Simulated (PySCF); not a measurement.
Gas-phase reaction: Sn(CH3)4 + 2 I2 → SnI4 + 4 CH3

Energies from PySCF (xtb for GFN2), thermal terms from the rigid-rotor harmonic-oscillator model, ideal gas at 1 bar. † marks an energy on the PBE0/def2-TZVP geometry and frequencies; other levels use their own. CCSD(T) freezes the core. Open shells (unrestricted): CH3 (multiplicity 2); the rest are closed-shell singlets. GFN2 has no spin-polarisation term. B3LYP is the form with VWN-RPA correlation. I, Sn: scalar-relativistic def2 core potential, no spin-orbit coupling. CCSD(T) isn't extrapolated to the basis-set limit.

```
level               ΔH°(298 K), kJ
------------------  --------------
B3LYP/def2-TZVP†               313
BLYP/def2-TZVP†                320
CCSD(T)/def2-SVP†              288
GFN2-xTB                       438
HF/def2-TZVP†                  [?]
M06-2X/def2-TZVP†              [?]
PBE/def2-SVP                   [?]
PBE/def2-TZVP†                 [?]
r2SCAN/def2-TZVP†              272
LDA/def2-TZVP†                 511
ωB97M-V/def2-TZVP†             365
```

Task: Some entries are withheld; supply them.

Result: 
- HF/def2-TZVP†, ΔH°(298 K), kJ: 41
- M06-2X/def2-TZVP†, ΔH°(298 K), kJ: 342
- PBE/def2-SVP, ΔH°(298 K), kJ: 357
- PBE/def2-TZVP†, ΔH°(298 K), kJ: 362
